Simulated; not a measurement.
Job for Ga(H)(Me)(vinyl) (C3H7Ga), SMILES C=[CH][GaH][CH3], PBE/def2-SVPD. Coordinates come from a r2SCAN-D4/def2-SVP optimisation. The structure was generated by enumeration; whether it is a known compound was not checked. One conformer was computed; it need not be the lowest.

Input for the program:
```yaml
crystal:
  periodic: [false, false, false]
  atoms:
    - {symbol: Ga, position_ang: [-0.30442167, -0.33718621, 0.00000000]}
    - {symbol: H, position_ang: [-1.87077176, -0.19952973, -0.00000001]}
    - {symbol: C, position_ang: [0.55943018, -2.09985788, -0.00000000]}
    - {symbol: H, position_ang: [0.24080482, -2.67944516, 0.88282639]}
    - {symbol: H, position_ang: [0.24080483, -2.67944515, -0.88282639]}
    - {symbol: H, position_ang: [1.65829510, -2.04285425, -0.00000000]}
    - {symbol: C, position_ang: [0.69329420, 1.34218979, -0.00000000]}
    - {symbol: C, position_ang: [0.05324183, 2.52616387, -0.00000000]}
    - {symbol: H, position_ang: [1.79338537, 1.36565637, 0.00000001]}
    - {symbol: H, position_ang: [0.58227460, 3.48979686, 0.00000001]}
    - {symbol: H, position_ang: [-1.04351846, 2.58761881, -0.00000001]}
basis:
  gaussian:
    orbitals: def2-SVPD
hamiltonian:
  xc: {name: PBE}
```

Output:

```
WARN dft: RAYON_NUM_THREADS=1 ignored (pool sized by the plan → 1); use --threads N
Functional definition: PBE
integrals: 0.09 GiB planned
1370 factors; their error is unknown
mean field: 0.57 GiB planned
mean field evaluation 1: about -55565.8914 eV, gradient 8.0e1 eV
mean field evaluation 2: about -55529.5136 eV, gradient 1.3e2 eV
mean field evaluation 4: about -55580.2761 eV, gradient 1.5e1 eV
mean field evaluation 8: about -55580.8412 eV, gradient 3.1e-1 eV
mean field evaluation 16: about -55580.7740 eV, gradient 2.1e-4 eV
mean field -55580.77397540 eV, -2042.5557695944 hartree, gradient 4.6e-5 eV, S^2 0.000000; 0 other end points of the search recorded, 0 dependent functions left out
reference -55580.77403162 eV, -2042.5557716601 hartree; 28, 28 occupied and 126, 126 virtual orbitals, 1370 factors
Total energy: -55580.77403162 eV, -2042.5557716601 hartree
```

The calculation finished and met its thresholds.

Cost: about 2.5 core-seconds (a rough figure).
